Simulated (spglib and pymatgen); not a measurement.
Space group Cm (No. 8); a = 12.521 Å, b = 3.794 Å, c = 11.448 Å, α = 90.00°, β = 105.02°, γ = 90.00°

| atom | site | symmetry | x | y | z |
|---|---|---|---|---|---|
| Dy | 2a | m | 0.3070 | 0.0000 | 0.2051 |
| Dy | 2a | m | 0.1936 | 0.5000 | 0.8010 |
| Dy | 2a | m | 0.0005 | 0.0000 | 0.0059 |
| Dy | 2a | m | 0.3865 | 0.5000 | 0.5675 |
| Mn | 2a | m | 0.1144 | 0.0000 | 0.4213 |
| S | 2a | m | 0.2564 | 0.0000 | 0.6401 |
| S | 2a | m | 0.2321 | 0.5000 | 0.3532 |
| S | 2a | m | 0.1613 | 0.5000 | 0.0516 |
| S | 2a | m | 0.3405 | 0.0000 | 0.9480 |
| S | 2a | m | 0.4648 | 0.5000 | 0.2246 |
| S | 2a | m | 0.0377 | 0.0000 | 0.7851 |
| S | 2a | m | 0.0051 | 0.5000 | 0.4966 |

### Question
Which reflections appear in the electron diffraction pattern down [1 -1 0]?

### Answer
one of each Friedel pair, out to 0.55 1/Å (kinematic intensities, thin crystal, no double diffraction; above 0.5 % of the strongest):

```tsv
hkl	g (1/Å)	d (Å)	I (%)
001	0.090	11.057	1.7
002	0.181	5.528	4.3
003	0.271	3.686	5.4
110	0.276	3.620	21
1 1 -1	0.284	3.522	12
111	0.297	3.364	13
1 1 -2	0.318	3.142	17
004	0.362	2.764	32
1 1 -3	0.372	2.689	1.5
113	0.402	2.488	24
1 1 -4	0.438	2.284	56
005	0.452	2.211	100
114	0.472	2.119	93
1 1 -5	0.511	1.956	39
006	0.543	1.843	1.9
115	0.548	1.825	5.5
```

The structure is the DFT-relaxed one (GGA, GGA+U or r2SCAN) of Materials Project entry mp-1225337. By spglib and pymatgen, symprec 0.01 Å.
